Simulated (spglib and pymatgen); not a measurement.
BaScZn3GaO7: one structure

Given:

```cif
data_Ba2Ga2O14Sc2Zn6
_chemical_formula_sum 'Ba2 Sc2 Zn6 Ga2 O14'
_space_group_name_H-M_alt 'P 1'
_space_group_IT_number 1
_cell_length_a 6.28590
_cell_length_b 6.28590
_cell_length_c 10.20868
_cell_angle_alpha 90.000
_cell_angle_beta 90.000
_cell_angle_gamma 120.000
loop_
_space_group_symop_operation_xyz
  'x, y, z'
loop_
_atom_site_label
_atom_site_type_symbol
_atom_site_fract_x
_atom_site_fract_y
_atom_site_fract_z
_atom_site_occupancy
Ba1 Ba 0.33333 0.66667 0.49866 1
Ba2 Ba 0.66667 0.33333 0.99866 1
Sc1 Sc 0.33333 0.66667 0.13207 1
Sc2 Sc 0.66667 0.33333 0.63207 1
Zn1 Zn 0.82687 0.65375 0.31261 1
Zn2 Zn 0.17313 0.82687 0.81261 1
Zn3 Zn 0.34625 0.17313 0.31261 1
Zn4 Zn 0.17313 0.34625 0.81261 1
Zn5 Zn 0.82687 0.17313 0.31261 1
Zn6 Zn 0.65375 0.82687 0.81261 1
Ga1 Ga 0.00000 0.00000 0.56356 1
Ga2 Ga 0.00000 0.00000 0.06356 1
O1 O 0.49233 0.98467 0.24514 1
O2 O 0.50767 0.49233 0.74514 1
O3 O 0.01533 0.50767 0.24514 1
O4 O 0.50767 0.01533 0.74514 1
O5 O 0.49233 0.50767 0.24514 1
O6 O 0.98467 0.49233 0.74514 1
O7 O 0.00000 0.00000 0.74743 1
O8 O 0.00000 0.00000 0.24743 1
O9 O 0.83563 0.67127 0.50735 1
O10 O 0.16437 0.83563 0.00735 1
O11 O 0.32873 0.16437 0.50735 1
O12 O 0.16437 0.32873 0.00735 1
O13 O 0.83563 0.16437 0.50735 1
O14 O 0.67127 0.83563 0.00735 1
```

Reduce this cell to its standard setting and name the space group.

Hexagonal, point group 6mm, Pearson symbol hP26; the primitive cell holds 26 atoms. Sites, in one of the equivalent choices of origin:

Space group P6₃mc (No. 186); a = 6.286 Å, b = 6.286 Å, c = 10.209 Å, α = 90.00°, β = 90.00°, γ = 120.00°

| atom | site | symmetry | x | y | z |
|---|---|---|---|---|---|
| Ba | 2b | 3m. | 0.3333 | 0.6667 | 0.4987 |
| Sc | 2b | 3m. | 0.3333 | 0.6667 | 0.1321 |
| Zn | 6c | .m. | 0.3463 | 0.1731 | 0.3126 |
| Ga | 2a | 3m. | 0.0000 | 0.0000 | 0.0636 |
| O | 6c | .m. | 0.0153 | 0.5077 | 0.2451 |
| O | 2a | 3m. | 0.0000 | 0.0000 | 0.2474 |
| O | 6c | .m. | 0.1644 | 0.3287 | 0.0073 |

Coordinates from mp-1192501 of the Materials Project (computed, not measured). By spglib and pymatgen, symprec 0.01 Å.
